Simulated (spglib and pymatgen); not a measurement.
Simulated powder pattern, Cu Kα, λ = 1.54184 Å (kinematic, ideal powder, no thermal factors, no anomalous dispersion; the 14 strongest lines at most, above 1 %, up to 2θ = 90°):

```
2θ (°)  I/Imax (%)
------  ----------
19.20           31
27.28          100
33.58           46
38.97           46
43.79           16
48.22           42
56.29           28
60.04          8.7
63.66           18
67.16           16
70.58          9.0
77.22           21
83.69          4.1
86.89          5.9
```

### Question
Pick the candidate that matches the pattern.
(A) Cs2NaCaF6, Fm-3m (No. 225), a = b = c = 9.2451 Å, α = β = γ = 90.00°
(B) Cs2NaSrF6, Fm-3m (No. 225), a = b = c = 9.4387 Å, α = β = γ = 90.00°
(C) Cs2NaAlF6, Fm-3m (No. 225), a = b = c = 8.7502 Å, α = β = γ = 90.00°
(D) Cs2NaGaF6, Fm-3m (No. 225), a = b = c = 8.8357 Å, α = β = γ = 90.00°

### Answer
A, Cs2NaCaF6, Fm-3m (No. 225), a = b = c = 9.2451 Å, α = β = γ = 90.00°

Other candidates: Cs2NaAlF6, DFT-relaxed, Materials Project mp-1112569; Cs2NaGaF6, DFT-relaxed, Materials Project mp-1112570; Cs2NaSrF6, DFT-relaxed, Materials Project mp-989574.

Coordinates from mp-989572 of the Materials Project (computed, not measured). By spglib and pymatgen, symprec 0.01 Å.
